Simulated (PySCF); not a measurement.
Gas-phase reaction: GeO + NO → GeO2 + N

Energies from PySCF (xtb for GFN2), thermal terms from the rigid-rotor harmonic-oscillator model, ideal gas at 1 bar. † marks an energy on the PBE0/def2-TZVP geometry and frequencies; other levels use their own. MP2 and CCSD(T) freeze the core. 6-31G* has spherical d functions here. Open shells (unrestricted): NO (multiplicity 2), N (multiplicity 4); the rest are closed-shell singlets. GFN2 has no spin-polarisation term. Spin-orbit splitting is ignored; it lowers the true energy and changes the entropy of NO. B3LYP is the form with VWN-RPA correlation. Ge: all electrons, no relativistic terms. GeO2: computed as isolated molecules; such fragments, hydroxides, amides, oligomers or adducts are transient or little studied in the gas. MP2 isn't extrapolated to the basis-set limit. CCSD(T) isn't extrapolated to the basis-set limit. Warning, large T1 diagnostic: GeO, GeO2 (CCSD(T)/def2-SVP†, CCSD(T)/def2-TZVPP†).

| level | ΔH°(298 K), kJ |
|---|---|
| B3LYP/def2-TZVP† | 355 |
| CCSD(T)/def2-SVP† | 328 |
| CCSD(T)/def2-TZVPP† | 302 |
| GFN2-xTB | (withheld) |
| HF/6-31G* | (withheld) |
| HF/def2-TZVP† | (withheld) |
| MP2/def2-SVP† | 309 |
| MP2/def2-TZVPP† | 287 |
| PBE/def2-TZVP† | 361 |
| r2SCAN/def2-TZVP† | (withheld) |

Problem. What belongs in the gaps?

Solution. 
- GFN2-xTB, ΔH°(298 K), kJ: 545
- HF/6-31G*, ΔH°(298 K), kJ: 196
- HF/def2-TZVP†, ΔH°(298 K), kJ: 177
- r2SCAN/def2-TZVP†, ΔH°(298 K), kJ: 309
